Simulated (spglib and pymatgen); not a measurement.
# Ni6Mo6C in Fd-3m

```cif
data_C8Mo48Ni48
_chemical_formula_sum 'Ni48 Mo48 C8'
_space_group_name_H-M_alt 'Fd-3m :1'
_space_group_IT_number 227
_space_group_name_Hall 'F 4d 2 3 -1d'
_cell_length_a 10.83212
_cell_length_b 10.83212
_cell_length_c 10.83212
_cell_angle_alpha 90.000
_cell_angle_beta 90.000
_cell_angle_gamma 90.000
loop_
_atom_site_label
_atom_site_type_symbol
_atom_site_symmetry_multiplicity
_atom_site_Wyckoff_symbol
_atom_site_fract_x
_atom_site_fract_y
_atom_site_fract_z
_atom_site_occupancy
Ni1 Ni 32 e 0.33319 0.33319 0.33319 1
Ni2 Ni 16 c 0.12500 0.12500 0.12500 1
Mo1 Mo 48 f 0.00000 0.00000 0.30077 1
C1 C 8 b 0.50000 0.50000 0.50000 1
```

Q: Describe the stacking of atomic layers parallel to (110) and the surface mesh of an ideal cut.

A: Surface mesh 7.659 Å × 10.832 Å, angle 90.0°, area 82.97 Å². The stacking repeats (up to a lateral shift) every 3.830 Å. Layers (atoms within 0.1 Å grouped), per mesh:

```json
[
 {"layer": "1", "height (Å)": "0.00", "atoms": "C2 Mo4 Ni6", "gap to next (Å)": "1.27"},
 {"layer": "2", "height (Å)": "1.27", "atoms": "Ni2", "gap to next (Å)": "0.25"},
 {"layer": "3", "height (Å)": "1.53", "atoms": "Mo4", "gap to next (Å)": "0.39"},
 {"layer": "4", "height (Å)": "1.91", "atoms": "Ni2", "gap to next (Å)": "0.39"},
 {"layer": "5", "height (Å)": "2.30", "atoms": "Mo4", "gap to next (Å)": "0.25"},
 {"layer": "6", "height (Å)": "2.56", "atoms": "Ni2", "gap to next (Å)": "1.27"}
]
```

The structure is the DFT-relaxed one (GGA, GGA+U or r2SCAN) of Materials Project entry mp-30052. By spglib and pymatgen, symprec 0.01 Å.
